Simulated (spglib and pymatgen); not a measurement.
```
CELL_PARAMETERS angstrom
      7.07005    -2.10118     0.00000
      7.07005     2.10118     0.00000
     -2.32642     0.00000     8.40657
ATOMIC_POSITIONS crystal
  Rb 0.83349 0.83349 0.30051
  Rb 0.16651 0.16651 0.69949
  Sb 0.56322 0.56322 0.31314
  Sb 0.43678 0.43678 0.68686
  Sb 0.90541 0.90541 0.88859
  Sb 0.09459 0.09459 0.11141
```

Q: Reduce this cell to its standard setting and name the space group.

A: Monoclinic, point group 2/m, Pearson symbol mS12; the primitive cell holds 6 atoms. Sites, in one of the equivalent choices of origin:

Space group C2/m (No. 12); a = 14.1401 Å, b = 4.2024 Å, c = 8.7225 Å, α = 90.00°, β = 105.47°, γ = 90.00°

```tsv
atom	site	symmetry	x	y	z
Rb	4i	m	0.1665	0.0000	0.6995
Sb	4i	m	0.0632	0.5000	0.3131
Sb	4i	m	0.0946	0.0000	0.1114
```

Structure: Materials Project mp-568018, relaxed with DFT. Worked out with spglib and pymatgen to 0.01 Å.
